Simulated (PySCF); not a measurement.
Gas-phase reaction: SnH₄ + SnO₂ = Sn(OH)₂ + SnH₂

Method: PySCF energies (xtb for GFN2) plus ideal-gas RRHO corrections (1 bar). † marks an energy on the PBE0/def2-TZVP geometry and frequencies; other levels use their own. MP2 freezes the core. All species are closed-shell singlets. Sn: scalar-relativistic def2 core potential, no spin-orbit coupling. SnO₂, Sn(OH)₂, SnH₂: computed as isolated molecules; such fragments, hydroxides, amides, oligomers or adducts are transient or little studied in the gas. MP2 isn't extrapolated to the basis-set limit; its ΔH°(298 K) is -305.7 kJ in def2-SVP and -300.8 kJ in def2-TZVPP. The harmonic model lacks anharmonicity and excited electronic states, which grow with temperature; levels with a mode under 35 cm⁻¹ are left out. Internal rotation in Sn(OH)₂ is treated as a harmonic vibration of one conformer, which makes the entropy rough.

```tsv
level	ΔE electronic, kJ	ΔH°(298 K), kJ	ΔS°(298 K), J/K	ΔG°(1600 K), kJ
BLYP/def2-TZVP†	-325	-312	40	-376
GFN2-xTB	-452	-446	43	-518
MP2/def2-SVP†	-319	-306	40	-370
PBE/def2-SVP	-334	-321	38	-380
PBE/def2-TZVP†	-312	-298	40	-362
PBE0/def2-QZVP†	-359	-345	40	-409
PBE0/def2-TZVP	-352	-339	40	-403
r2SCAN/def2-TZVP†	-324	-311	40	-375
ωB97M-V/def2-TZVP†	-370	-357	40	-421
ωB97X-V/def2-TZVP†	-351	-338	40	-402
```
ΔH° is lowest at GFN2-xTB and highest at PBE/def2-TZVP†. No reference value is set beside these.
